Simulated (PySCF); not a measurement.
PySCF input file for C2H3BF2O, SMILES FB1OC[C@H]1F, PBE/pcSseg-1. The structure is a stationary point at B3LYP-D3(BJ)/def2-SVP. The structure was generated by enumeration; whether it is a known compound was not checked.

```python
import numpy as np
from pyscf import gto, scf, dft
from pyscf.prop.nmr import rks as nmr

mol = gto.M(
    atom='''
    F     2.00031734   -0.26767446    0.35679747
    B     0.72735568   -0.31644515    0.03272104
    O    -0.06592892   -1.41990348    0.05545233
    C    -1.23731595   -0.61549703   -0.31433350
    C    -0.41593459    0.68212235   -0.47372325
    F    -0.79618912    1.72188802    0.34763450
    H    -1.71040717   -1.02275147   -1.22054419
    H    -1.95826192   -0.56783130    0.51523139
    H    -0.35832863    1.04436243   -1.51345841
    ''',
    basis='pcSseg-1',
    charge=0,
    spin=0,
    max_memory=1600,
    verbose=3,
)
mf = dft.RKS(mol, xc='pbe')
mf.grids.level = 3
mf.conv_tol = 1e-10
mf.max_cycle = 100
mf.kernel()
n = nmr.NMR(mf)
n.verbose = 2
n.max_cycle_cphf = 60
sigma = n.kernel()
print('atom   isotropic/ppm   span/ppm')
for i, s in enumerate(sigma):
    w = np.linalg.eigvalsh((s + s.T) / 2)
    print(f'{mol.atom_symbol(i):2s}{i + 1:3d} {w.mean():14.3f} {w[2] - w[0]:11.3f}')
```

It prints:

```
converged SCF energy = -377.412720880326
atom   isotropic/ppm   span/ppm
F   1        234.515     218.474
B   2         68.822      38.180
O   3        113.674     359.098
C   4        103.077      53.716
C   5         91.664      93.936
F   6        403.277     122.686
H   7         26.655       6.367
H   8         26.738       4.998
H   9         26.003       6.683
```

The run converged.

Cost: very roughly 18 core-seconds.
